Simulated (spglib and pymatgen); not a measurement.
Space group I4/mmm (No. 139); a = b = 3.8586 Å, c = 12.8011 Å, α = β = γ = 90.00°

```json
[
 {"atom": "Nd", "site": "4e", "symmetry": "4mm", "x": "0.0000", "y": "0.0000", "z": "0.3449"},
 {"atom": "Mg", "site": "2a", "symmetry": "4/mmm", "x": "0.0000", "y": "0.0000", "z": "0.0000"}
]
```

Task: Expand the sites to the full conventional cell.

Result: 6 atoms, in fractional coordinates:

```tsv
atom	x	y	z
Nd	0.0000	0.0000	0.3449
Nd	0.0000	0.0000	0.6551
Nd	0.5000	0.5000	0.1551
Nd	0.5000	0.5000	0.8449
Mg	0.0000	0.0000	0.0000
Mg	0.5000	0.5000	0.5000
```

Structure: Materials Project mp-1186250, relaxed with DFT. (spglib and pymatgen; tolerance 0.01 Å.)
